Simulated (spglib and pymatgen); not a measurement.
The cell below is in an arbitrary setting: basis, origin, orientation and order of atoms are not standard.

```
Yb(SiAg)2
1.0
   -2.13889     6.41667    -5.26194
    4.27778    -4.27778     0.00000
    2.13889    -2.13889    -5.26194
Ag Si Yb
2 2 1
Cartesian
  0.97373  -0.88800  -1.81069
  3.11262  -3.02689  -1.81069
  3.11262  -0.88800  -3.30350
  3.11262  -0.88800  -5.57981
  0.97373   1.25089  -4.44166
```

Task: Find the space group, the conventional cell and the occupied Wyckoff positions.

Result: Tetragonal, point group 4/mmm, Pearson symbol tI10; the primitive cell holds 5 atoms. Sites, in one of the equivalent choices of origin:

Space group I4/mmm (No. 139); a = 4.2778 Å, b = 4.2778 Å, c = 10.5239 Å, α = 90.00°, β = 90.00°, γ = 90.00°

```tsv
atom	site	symmetry	x	y	z
Yb	2a	4/mmm	0.0000	0.0000	0.0000
Si	4e	4mm	0.0000	0.0000	0.3919
Ag	4d	-4m2	0.0000	0.5000	0.2500
```

The structure is the DFT-relaxed one (GGA, GGA+U or r2SCAN) of Materials Project entry mp-10668. Analysis: spglib and pymatgen, 0.01 Å.
